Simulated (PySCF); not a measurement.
C₃H₁₁ClSi₂, SMILES Cl[Si@](CC)(C)[SiH3].

Geometry optimised at r2SCAN-D4/def2-SVP. The structure was generated by enumeration; whether it is a known compound was not checked. Other conformers were not sampled.

The numbers are results of PBE/def2-TZVP run with PySCF, not measurements.

Gas-phase values at a fixed geometry.

Estimate the frontier levels, gap, dipole moment. (An estimate is asked for; the answer gives what the named calculation found.)


```json
{
  "highest_occupied_level": "-6.55 eV",
  "lowest_empty_level": "-0.84 eV",
  "orbital_gap": "5.71 eV",
  "dipole_moment": "2.07 D",
  "quadrupole, principal values (traceless, Buckingham form, about the centre of nuclear charge)": "-3.62, 0.36, 3.25 D·Å"
}
```
